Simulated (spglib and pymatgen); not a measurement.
**KPb2Br5 in P2₁/c**

Space group P2₁/c (No. 14); a = 9.297 Å, b = 8.453 Å, c = 13.157 Å, α = γ = 90.00°, β = 90.14°

| atom | site | symmetry | x | y | z |
|---|---|---|---|---|---|
| K | 4e | 1 | 0.5094 | 0.4498 | 0.3278 |
| Pb | 4e | 1 | 0.0138 | 0.5016 | 0.3241 |
| Pb | 4e | 1 | 0.2556 | 0.4308 | 0.0060 |
| Br | 4e | 1 | 0.2359 | 0.1884 | 0.2813 |
| Br | 4e | 1 | 0.2358 | 0.6507 | 0.1883 |
| Br | 4e | 1 | 0.2213 | 0.0398 | 0.0026 |
| Br | 4e | 1 | 0.0423 | 0.8372 | 0.3998 |
| Br | 4e | 1 | 0.5422 | 0.3200 | 0.0801 |

Decompose the zone-centre vibrations into irreducible representations and say which are IR or Raman active.

Point group 2/m, 32 atoms in the primitive cell, 96 modes. Γ = 24Ag + 24Bg + 24Au + 24Bu. Acoustic: Au + 2Bu. IR active: 23Au + 22Bu. Raman active: 24Ag + 24Bg. Silent: none. (Labels as in phonopy's character tables, standard setting.)

State what symmetry allows for the dielectric, piezoelectric and elastic tensors.

Point group: 2/m
Centre of inversion: yes
Chiral (Sohncke) group: no
Spontaneous polarisation: forbidden
Dielectric tensor: 4 independent; non-zero ε11, ε22, ε33, ε13
Piezoelectric tensor: all zero
Elastic tensor: 13 independent; non-zero C11, C12, C13, C15, C22, C23, C25, C33, C35, C44, C46, C55, C66

(Cartesian frame: b along y, a along x; Voigt indices.)

Coordinates from mp-31508 of the Materials Project (computed, not measured). (spglib and pymatgen; tolerance 0.01 Å.)
